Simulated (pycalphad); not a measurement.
All values are pycalphad results on the COST 507 light-alloy database (1999) (1 atm), not direct measurements. These are 1990s assessments: newer ones move some temperatures and phases. Amounts are mole fractions of atoms.

Give the equilibrium state of Al-5.8Ta (at.%) at 277 °C.


```
T = 550.00 K, P = 101325 Pa, N = 1 mol of atoms
G = -24976 J/mol, H = -1012 J/mol, S = 43.57 J/(mol K)  (SER reference)
chemical potentials (J/mol): Al -17722, Ta -142791
phase             fraction      x(Al)      x(Ta)
FCC_A1              0.7680     1.0000   1.36e-05
AL3M_D022           0.2320     0.7500     0.2500
```

Give the equilibrium state of Al-5.8Ta (at.%) at 927 °C.


```
T = 1200.00 K, P = 101325 Pa, N = 1 mol of atoms
G = -64141 J/mol, H = 27285 J/mol, S = 76.19 J/(mol K)  (SER reference)
chemical potentials (J/mol): Al -58011, Ta -163701
phase             fraction      x(Al)      x(Ta)
LIQUID              0.7727     0.9985     0.0015
AL3M_D022           0.2273     0.7500     0.2500
```

Database names, with the compositions (at.%) that they take in these runs: AL3M_D022: Al 75 Ta 25. FCC_A1 is fcc.
